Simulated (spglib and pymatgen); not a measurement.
Space group I4/mmm (No. 139); a = b = 4.1879 Å, c = 14.0496 Å, α = β = γ = 90.00°

```json
[
 {"atom": "Tl", "site": "4e", "symmetry": "4mm", "x": "0.0000", "y": "0.0000", "z": "0.3527"},
 {"atom": "Co", "site": "2a", "symmetry": "4/mmm", "x": "0.0000", "y": "0.0000", "z": "0.0000"},
 {"atom": "F", "site": "4e", "symmetry": "4mm", "x": "0.0000", "y": "0.0000", "z": "0.1431"},
 {"atom": "F", "site": "4c", "symmetry": "mmm.", "x": "0.0000", "y": "0.5000", "z": "0.0000"}
]
```

Problem. Generate every atomic position in the conventional cell.

Solution. 14 atoms, in fractional coordinates:

```
atom       x       y       z
----  ------  ------  ------
Tl    0.0000  0.0000  0.3527
Tl    0.0000  0.0000  0.6473
Tl    0.5000  0.5000  0.1473
Tl    0.5000  0.5000  0.8527
Co    0.0000  0.0000  0.0000
Co    0.5000  0.5000  0.5000
F     0.0000  0.0000  0.1431
F     0.0000  0.0000  0.8569
F     0.5000  0.5000  0.3569
F     0.5000  0.5000  0.6431
F     0.0000  0.5000  0.0000
F     0.0000  0.5000  0.5000
F     0.5000  0.0000  0.0000
F     0.5000  0.0000  0.5000
```

Structure: Materials Project mp-1206757, relaxed with DFT. Analysis: spglib and pymatgen, 0.01 Å.
